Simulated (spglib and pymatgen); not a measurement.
Space group F-43m (No. 216); a = b = c = 13.859 Å, α = β = γ = 90.00°

```tsv
atom	site	symmetry	x	y	z
Y	16e	.3m	0.6513	0.6513	0.6513
Y	24f	2.mm	0.0000	0.0000	0.1891
Y	24g	2.mm	0.0644	0.2500	0.2500
Mg	16e	.3m	0.4208	0.4208	0.4208
Pt	16e	.3m	0.8577	0.8577	0.8577
```

Problem. Which reflections appear in the electron diffraction pattern down [010]?

Solution. one of each Friedel pair, out to 0.46 1/Å (kinematic intensities, thin crystal, no double diffraction; above 0.5 % of the strongest):

```
hkl     g (1/Å)  d (Å)  I (%)
------  -------  -----  -----
200       0.144  6.930    5.6
002       0.144  6.930    5.6
202       0.204  4.900    0.6
2 0 -2    0.204  4.900    0.6
402       0.323  3.099    3.8
4 0 -2    0.323  3.099    3.8
204       0.323  3.099    3.8
2 0 -4    0.323  3.099    3.8
404       0.408  2.450    100
4 0 -4    0.408  2.450    100
600       0.433  2.310     18
006       0.433  2.310     18
602       0.456  2.191    1.2
6 0 -2    0.456  2.191    1.2
206       0.456  2.191    1.2
2 0 -6    0.456  2.191    1.2
```

The structure is the DFT-relaxed one (GGA, GGA+U or r2SCAN) of Materials Project entry mp-1207810. Worked out with spglib and pymatgen to 0.01 Å.
